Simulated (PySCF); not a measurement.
A run for PySCF: R-B3LYP/LANL2DZ on CH3FOPb (SMILES C[O][Pb][F]), a point of a torsion scan.

```python
from pyscf import gto, scf, dft, mp
from pyscf.data.elements import chemcore

mol = gto.M(
    atom='''
    C    -1.05362317   -0.10586684    0.19572434
    O     0.11203544    0.64552674    0.18975283
    Pb    2.09906378    0.99156720   -0.12904497
    F     2.70756394   -0.23683632   -1.74731690
    H    -1.02091314   -0.91052650   -0.54720606
    H    -1.91064351    0.54124501   -0.02644483
    H    -1.20339757   -0.54721427    1.18838266
    ''',
    basis='lanl2dz',
    ecp={'Pb': 'lanl2dz'},
    charge=0, spin=0, verbose=3, max_memory=1800)
mf = dft.RKS(mol, xc='b3lyp')
mf.conv_tol = 1e-8
mf.max_cycle = 100
mf.kernel()
if not mf.converged:
    mf = mf.newton().run(mf.mo_coeff, mf.mo_occ)
```

It printed:

```
converged SCF energy = -218.515029293133
```

The calculation finished and met its thresholds.

Cost: around 4 core-seconds (rough).
